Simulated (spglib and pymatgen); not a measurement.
Space group Fm-3m (No. 225); a = b = c = 5.8641 Å, α = β = γ = 90.00°

| atom | site | symmetry | x | y | z |
|---|---|---|---|---|---|
| Ni | 4b | m-3m | 0.5000 | 0.5000 | 0.5000 |
| Ni | 8c | -43m | 0.2500 | 0.2500 | 0.2500 |
| Sb | 4a | m-3m | 0.0000 | 0.0000 | 0.0000 |

Question: List the strongest reflections for Ag Kα radiation (λ = 0.560885 Å).

Answer: Simulated powder pattern, Ag Kα, λ = 0.560885 Å (kinematic, ideal powder, no thermal factors, no anomalous dispersion; the 30 strongest lines at most, above 1 %, up to 2θ = 30°):

```
2θ (°)  I/Imax (%)          hkl
------  ----------  -----------
9.50           7.2        (111)
10.98          3.8        (200)
15.55          100        (220)
18.25          4.1        (311)
19.07          1.2        (222)
22.06           18        (400)
24.06          1.9        (331)
24.70          1.8        (420)
27.10           35        (422)
28.78          1.6  (511)+(333)
```

Structure: Materials Project mp-10260, relaxed with DFT. By spglib and pymatgen, symprec 0.01 Å.
